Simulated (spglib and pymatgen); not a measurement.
## TiAs2: one structure

An unreduced description of a crystal follows.

```yaml
crystal:
  lattice:
    - [-10.94606, -0.90507, 11.60266]
    - [4.74537, -10.15906, 11.90499]
    - [-2.58448, -3.97849, 12.36168]
  atoms:
    - { symbol: As, position: [0.97548, 0.23459, 0.64323] }
    - { symbol: As, position: [0.75661, 0.73459, 0.25596] }
    - { symbol: As, position: [0.81376, 0.23459, 0.16534] }
    - { symbol: As, position: [0.97548, 0.73459, 0.75911] }
    - { symbol: As, position: [0.20298, 0.73459, 0.41573] }
    - { symbol: As, position: [0.75661, 0.23459, 0.58412] }
    - { symbol: As, position: [0.36470, 0.73459, 0.61440] }
    - { symbol: As, position: [0.36470, 0.23459, 0.00950] }
    - { symbol: As, position: [0.42185, 0.73459, 0.91888] }
    - { symbol: As, position: [0.42185, 0.23459, 0.59072] }
    - { symbol: As, position: [0.60121, 0.73459, 0.97572] }
    - { symbol: As, position: [0.60121, 0.23459, 0.17516] }
    - { symbol: As, position: [0.57725, 0.23459, 0.99968] }
    - { symbol: As, position: [0.81376, 0.73459, 0.56044] }
    - { symbol: As, position: [0.20298, 0.23459, 0.53161] }
    - { symbol: As, position: [0.57725, 0.73459, 0.19912] }
    - { symbol: Ti, position: [0.91656, 0.23459, 0.25278] }
    - { symbol: Ti, position: [0.07124, 0.23459, 0.35278] }
    - { symbol: Ti, position: [0.91656, 0.73459, 0.26740] }
    - { symbol: Ti, position: [0.10722, 0.73459, 0.31680] }
    - { symbol: Ti, position: [0.10722, 0.23459, 0.82206] }
    - { symbol: Ti, position: [0.26190, 0.73459, 0.90744] }
    - { symbol: Ti, position: [0.26190, 0.23459, 0.92206] }
    - { symbol: Ti, position: [0.07124, 0.73459, 0.85804] }
```

Q: Reduce this cell to its standard setting and name the space group.

A: Orthorhombic, point group mmm, Pearson symbol oP24; the primitive cell holds 24 atoms. Sites, in one of the equivalent choices of origin:

Space group Pnnm (No. 58); a = 8.941 Å, b = 13.241 Å, c = 3.492 Å, α = β = γ = 90.00°

```csv
atom,site,symmetry,x,y,z
Ti,4g,..m,0.3273,0.0073,0.0000
Ti,4g,..m,0.5180,0.2474,0.0000
As,4g,..m,0.0120,0.4003,0.0000
As,4g,..m,0.2245,0.1976,0.0000
As,4g,..m,0.1137,0.0579,0.5000
As,4g,..m,0.8326,0.1641,0.0000
```

Coordinates from mp-604647 of the Materials Project (computed, not measured). (spglib and pymatgen; tolerance 0.01 Å.)
